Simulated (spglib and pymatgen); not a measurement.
Simulated powder pattern, Cu Kα, λ = 1.54184 Å (kinematic, ideal powder, no thermal factors, no anomalous dispersion; the 14 strongest lines at most, above 1 %, up to 2θ = 90°):

```csv
2θ (°),I/Imax (%)
11.02,44
23.54,14
26.65,25
34.91,24
36.32,22
38.07,17
42.58,40
42.95,100
45.17,30
45.61,12
48.15,11
58.99,12
69.92,22
77.12,19
```

**Question.** To which candidate does the pattern belong?
(A) Dy5CuPb3, P6₃/mcm (No. 193), a = b = 9.1229 Å, c = 6.6816 Å, α = β = 90.00°, γ = 120.00°
(B) EuMg2Cu9, P6₃/mmc (No. 194), a = b = 5.0707 Å, c = 16.0886 Å, α = β = 90.00°, γ = 120.00°
(C) DyMg2Cu9, P6₃/mmc (No. 194), a = b = 4.9469 Å, c = 16.0598 Å, α = β = 90.00°, γ = 120.00°
(D) Dy2Ga5Cu12, R-3m, hexagonal axes (No. 166), a = b = 8.7133 Å, c = 12.6039 Å, α = β = 90.00°, γ = 120.00°

**Answer.** C, DyMg2Cu9, P6₃/mmc (No. 194), a = b = 4.9469 Å, c = 16.0598 Å, α = β = 90.00°, γ = 120.00°

Other candidates: Dy5CuPb3, DFT-relaxed, Materials Project mp-1213290; Dy2Ga5Cu12, DFT-relaxed, Materials Project mp-1189362; EuMg2Cu9, DFT-relaxed, Materials Project mp-13223.

The structure is the DFT-relaxed one (GGA, GGA+U or r2SCAN) of Materials Project entry mp-13225. Worked out with spglib and pymatgen to 0.01 Å.
